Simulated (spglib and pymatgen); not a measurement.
Given:

```cif
data_Al6Gd4Ge8
_chemical_formula_sum 'Gd4 Al6 Ge8'
_space_group_name_H-M_alt 'P 1'
_space_group_IT_number 1
_cell_length_a 8.06322
_cell_length_b 8.06322
_cell_length_c 7.97584
_cell_angle_alpha 90.000
_cell_angle_beta 90.000
_cell_angle_gamma 137.213
loop_
_space_group_symop_operation_xyz
  'x, y, z'
loop_
_atom_site_label
_atom_site_type_symbol
_atom_site_fract_x
_atom_site_fract_y
_atom_site_fract_z
_atom_site_occupancy
Gd1 Gd 0.11482 0.88518 0.41869 1
Gd2 Gd 0.88518 0.11482 0.58131 1
Gd3 Gd 0.38518 0.61482 0.91869 1
Gd4 Gd 0.61482 0.38518 0.08131 1
Al1 Al 0.00000 0.00000 0.00000 1
Al2 Al 0.50000 0.50000 0.50000 1
Al3 Al 0.03171 0.46829 0.25000 1
Al4 Al 0.96829 0.53171 0.75000 1
Al5 Al 0.46829 0.03171 0.75000 1
Al6 Al 0.53171 0.96829 0.25000 1
Ge1 Ge 0.20138 0.29862 0.25000 1
Ge2 Ge 0.79862 0.70138 0.75000 1
Ge3 Ge 0.29862 0.20138 0.75000 1
Ge4 Ge 0.70138 0.79862 0.25000 1
Ge5 Ge 0.18464 0.81536 0.05083 1
Ge6 Ge 0.81536 0.18464 0.94917 1
Ge7 Ge 0.31536 0.68464 0.55083 1
Ge8 Ge 0.68464 0.31536 0.44917 1
```

### Question
What is the symmetry of this crystal? Give space group, standard cell and sites.

### Answer
Orthorhombic, point group mmm, Pearson symbol oS36; the primitive cell holds 18 atoms. Sites, in one of the equivalent choices of origin:

Space group Cmce (No. 64); a = 5.8825 Å, b = 15.0153 Å, c = 7.9758 Å, α = β = γ = 90.00°

```json
[
 {"atom": "Gd", "site": "8f", "symmetry": "m..", "x": "0.0000", "y": "0.3852", "z": "0.0813"},
 {"atom": "Al", "site": "4a", "symmetry": "2/m..", "x": "0.0000", "y": "0.0000", "z": "0.0000"},
 {"atom": "Al", "site": "8e", "symmetry": ".2.", "x": "0.2500", "y": "0.2183", "z": "0.2500"},
 {"atom": "Ge", "site": "8e", "symmetry": ".2.", "x": "0.2500", "y": "0.0486", "z": "0.2500"},
 {"atom": "Ge", "site": "8f", "symmetry": "m..", "x": "0.0000", "y": "0.3154", "z": "0.4492"}
]
```

The structure is the DFT-relaxed one (GGA, GGA+U or r2SCAN) of Materials Project entry mp-1190462. (spglib and pymatgen; tolerance 0.01 Å.)
